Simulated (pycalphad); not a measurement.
**Phase fractions of Al-27.12Sn-0.686Zn (wt.%)**

CALPHAD calculation (pycalphad, COST 507 light-alloy database (1999)), 1 atm. The data set is of 1999 and partly superseded. Phase fractions are per mole of atoms.

```
T (K)  liquid    fcc  bct (Sn)
-----  ------  -----  --------
900     1.000      -         -
860     0.249  0.751         -
820       [?]    [?]         -
780     0.109  0.891         -
740       [?]    [?]         -
700     0.092  0.908         -
660     0.088  0.912         -
620     0.085  0.915         -
580     0.083  0.917         -
540     0.082  0.918         -
500     0.064  0.920     0.017
460         -  0.921     0.079
420         -  0.921     0.079
380         -  0.921     0.079
```

Problem. Complete the blanks.

Solution. 
- 820, liquid: 0.130
- 820, fcc: 0.870
- 740, liquid: 0.099
- 740, fcc: 0.901
